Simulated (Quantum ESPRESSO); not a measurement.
Cs2NaInF6 (Fm-3m) under strain

```
Cs2InNaF6
1.0
    0.00000     4.43667     4.43667
    4.43667     0.00000     4.43667
    4.43667     4.43667     0.00000
Cs Na In F
2 1 1 6
Direct
  0.75000   0.75000   0.75000
  0.25000   0.25000   0.25000
  0.50000   0.50000   0.50000
  0.00000   0.00000   0.00000
  0.76350   0.23650   0.23650
  0.23650   0.76350   0.76350
  0.23650   0.76350   0.23650
  0.76350   0.23650   0.76350
  0.23650   0.23650   0.76350
  0.76350   0.76350   0.23650
```
The cell comes from the Materials Project (a computed structure). It is Cs2NaInF6 in Fm-3m; whether this form has been observed was not checked. Stability against distortions was not tested.

Isotropic strain: all lattice vectors are scaled together, so the volume changes by about three times as much; fractional positions kept.

Method: field gradients by a PBE PAW density (pw.x of a modified build of Quantum ESPRESSO, JTH datasets) with the all-electron reconstruction of Petrilli and co-workers, 30 Ha, k-mesh 5×5×5 through Γ. Values are those of the named site's first atom. Cores are frozen. Against all-electron runs on small test molecules, this scheme's |Vzz| missed by −17 % on In, −6 to +4 % (−29 % in KF) on F. Cs, Na had no test against all-electron runs. Spin–orbit coupling is left out, a limit on Cs, In. The structure is static (0 K, no zero-point motion).

Unchanged cell: Vzz F (a.u.) = 0.857.

**Question.** How do these values move along the path (lattice scale factor: 0.98, 1.02)?

**Answer.** 
```tsv
lattice scale factor	Vzz F (a.u.)
0.98	0.795
1	0.857
1.02	0.916
```
